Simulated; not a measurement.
Diatomics of H, each in the spin that came lowest. No spin–orbit coupling or, up to Kr, relativity; singlets restricted; seven-point fits.

Comparison levels: CCSD(T)/CBS(aug-cc-pV(Q+d)Z, aug-cc-pV(5+d)Z) for AlH (2S+1 = 1), HCl (2S+1 = 1); CCSD(T)/CBS(aug-cc-pV(T+d)Z, aug-cc-pV(Q+d)Z) for SiH (2S+1 = 2); CCSD(T)/CBS(aug-cc-pVQZ, aug-cc-pV5Z) for NH (2S+1 = 3); CCSD(T)/CBS(aug-cc-pVTZ, aug-cc-pVQZ) for OH (2S+1 = 2). Frozen inner cores. CBS: X⁻³ on the correlation energy. It is one level among others.

Codes: unnamed code, xtb. Each number belongs to the level named with it.

```json
[
 {"system": "OH (2S+1 = 2)", "B2PLYP/def2-TZVPP": "3754", "BHLYP/def2-TZVPP": "3879", "CCSD(T)/CBS(def2-TZVPP, def2-QZVPP)": "3757", "GFN2-xTB": "3576", "comparison level": "[?]"},
 {"system": "SiH (2S+1 = 2)", "B2PLYP/def2-TZVPP": "2050", "BHLYP/def2-TZVPP": "2083", "CCSD(T)/CBS(def2-TZVPP, def2-QZVPP)": "2049", "GFN2-xTB": "1743", "comparison level": "2053"},
 {"system": "AlH (2S+1 = 1)", "B2PLYP/def2-TZVPP": "1676", "BHLYP/def2-TZVPP": "1699", "CCSD(T)/CBS(def2-TZVPP, def2-QZVPP)": "1690", "GFN2-xTB": "1539", "comparison level": "1688"},
 {"system": "NH (2S+1 = 3)", "B2PLYP/def2-TZVPP": "3316", "BHLYP/def2-TZVPP": "3408", "CCSD(T)/CBS(def2-TZVPP, def2-QZVPP)": "3293", "GFN2-xTB": "3284", "comparison level": "3287"},
 {"system": "HCl (2S+1 = 1)", "B2PLYP/def2-TZVPP": "3002", "BHLYP/def2-TZVPP": "3058", "CCSD(T)/CBS(def2-TZVPP, def2-QZVPP)": "2991", "GFN2-xTB": "2512", "comparison level": "[?]"}
]
```

Q: Values are the harmonic frequency ω_e in cm⁻¹. Complete the blanks.

A: 
- OH (2S+1 = 2), comparison level: 3749
- HCl (2S+1 = 1), comparison level: 2998

Coupled-cluster runs raised doubts (unstable or contaminated determinant, T1, other roots) for AlH (2S+1 = 1).
